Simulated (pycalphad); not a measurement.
All values are pycalphad results on the COST 507 light-alloy database (1999) (1 atm), not direct measurements. These are 1990s assessments: newer ones move some temperatures and phases. Phase fractions are per mole of atoms.

Give the equilibrium state of Mn-3.9Cr (at.%) at 777 °C.


```
T = 1050.00 K, P = 101325 Pa, N = 1 mol of atoms
G = -51967 J/mol, H = 24710 J/mol, S = 73.03 J/(mol K)  (SER reference)
chemical potentials (J/mol): Mn -51376, Cr -66551
phase             fraction      x(Mn)      x(Cr)
CBCC_A12            0.5589     0.9543     0.0457
CUB_A13             0.4411     0.9695     0.0305
```

CBCC_A12 is α-Mn; CUB_A13 is β-Mn.
